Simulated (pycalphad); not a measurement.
Phase fractions of Cu-20.54Mg (at.%)

All values are pycalphad results on the COST 507 light-alloy database (1999) (1 atm), not direct measurements. The data set is of 1999 and partly superseded. Phase fractions are per mole of atoms. Diffusion is slow at the low end, where real alloys seldom reach equilibrium.

```csv
T (K),liquid,fcc,LAVES_C15
1050,1.000,-,-
1000,0.977,0.023,-
950,-,0.436,0.564
900,-,0.432,0.568
850,-,0.428,0.572
800,-,0.423,0.577
750,-,0.419,0.581
700,-,0.414,0.586
650,-,0.410,0.590
600,-,0.406,0.594
550,-,0.401,0.599
500,-,0.397,0.603
450,-,0.394,0.606
400,-,0.390,0.610
350,-,0.388,0.612
```

Database names, with the compositions (at.%) that they take in these runs: LAVES_C15: Cu 67-69 Mg 31-33.
